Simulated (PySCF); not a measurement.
Breaking a bond: NaH, singlet.

Computed with CCSD(T) on UHF/cc-pVTZ, 1 core orbital frozen in PySCF.

### Question
Relative to R = 1.94 Å, what are the energies at R = 1.69, 1.76, 2.22, 2.56 Å?

### Answer
3.0 kcal/mol at 1.69 Å, 1.3 kcal/mol at 1.76 Å, 3.4 kcal/mol at 2.22 Å, 11.7 kcal/mol at 2.56 Å.

The unrestricted determinant behind UCCSD(T) is spin-contaminated at 2.36 to 7.61 Å (<S²> up to 1.0, against 0.00 for a pure singlet).
